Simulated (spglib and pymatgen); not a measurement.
Space group P6₃mc (No. 186); a = b = 6.286 Å, c = 10.209 Å, α = β = 90.00°, γ = 120.00°

```json
[
 {"atom": "Ba", "site": "2b", "symmetry": "3m.", "x": "0.3333", "y": "0.6667", "z": "0.4987"},
 {"atom": "Sc", "site": "2b", "symmetry": "3m.", "x": "0.3333", "y": "0.6667", "z": "0.1321"},
 {"atom": "Zn", "site": "6c", "symmetry": ".m.", "x": "0.3463", "y": "0.1731", "z": "0.3126"},
 {"atom": "Ga", "site": "2a", "symmetry": "3m.", "x": "0.0000", "y": "0.0000", "z": "0.0636"},
 {"atom": "O", "site": "6c", "symmetry": ".m.", "x": "0.0153", "y": "0.5077", "z": "0.2451"},
 {"atom": "O", "site": "2a", "symmetry": "3m.", "x": "0.0000", "y": "0.0000", "z": "0.2474"},
 {"atom": "O", "site": "6c", "symmetry": ".m.", "x": "0.1644", "y": "0.3287", "z": "0.0073"}
]
```

Q: Which reflections appear in the electron diffraction pattern down [110]?

A: one of each Friedel pair, out to 0.43 1/Å (kinematic intensities, thin crystal, no double diffraction; above 0.5 % of the strongest):

| hkl | g (1/Å) | d (Å) | I (%) |
|---|---|---|---|
| 002 | 0.196 | 5.104 | 2.2 |
| 1 -1 1 | 0.208 | 4.803 | 2.5 |
| 1 -1 -1 | 0.208 | 4.803 | 2.5 |
| 1 -1 2 | 0.269 | 3.724 | 0.5 |
| 1 -1 -2 | 0.269 | 3.724 | 0.5 |
| 1 -1 3 | 0.347 | 2.886 | 41 |
| 1 -1 -3 | 0.347 | 2.886 | 41 |
| 2 -2 0 | 0.367 | 2.722 | 3.3 |
| 2 -2 1 | 0.380 | 2.630 | 68 |
| 2 -2 -1 | 0.380 | 2.630 | 68 |
| 004 | 0.392 | 2.552 | 100 |
| 2 -2 2 | 0.416 | 2.402 | 12 |
| 2 -2 -2 | 0.416 | 2.402 | 12 |
| 1 -1 4 | 0.433 | 2.311 | 7.8 |
| 1 -1 -4 | 0.433 | 2.311 | 7.8 |

Structure: Materials Project mp-1192501, relaxed with DFT. Analysis: spglib and pymatgen, 0.01 Å.
